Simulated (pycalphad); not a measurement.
CALPHAD calculation (pycalphad, COST 507 light-alloy database (1999)), 1 atm. The database dates from 1999; later assessments differ in places, in temperatures and in the compounds included. Amounts are mole fractions of atoms. Diffusion is slow at the low end, where real alloys seldom reach equilibrium.

Problem. Give the equilibrium state of Ti-50.3Ta (at.%) at 700 K.

Solution. bcc, fraction 0.611, with 81.1 Ta at.%; hcp, fraction 0.389, with 2.0 Ta at.%.

Problem. Give the equilibrium state of Ti-50.3Ta (at.%) at 2500 K.

Solution. liquid, fraction 0.862, with 48.0 Ta at.%; bcc, fraction 0.138, with 64.6 Ta at.%.
